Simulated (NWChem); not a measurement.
```
           SMILES   formula       geometry optimised at
-  --------------  --------  --------------------------
A  [SiH3]/C=N/C=O  C2H5NOSi  B3LYP/6-31G* (spherical d)
B    O1CC(=C1)C#C     C5H4O               PBE0/def2-SVP
C      C#CC1=CCO1     C5H4O               PBE0/def2-SVP
D   C1=N[SiH2]CO1  C2H5NOSi  B3LYP/6-31G* (spherical d)
```

Question: Rank by dipole moment, lowest first, as NWChem gives it at r2SCAN/def2-TZVP. Flexible species stand in one conformer each, which need not be the lowest.

Answer: B (0.37 D), C (1.26 D), D (1.84 D), A (4.02 D)
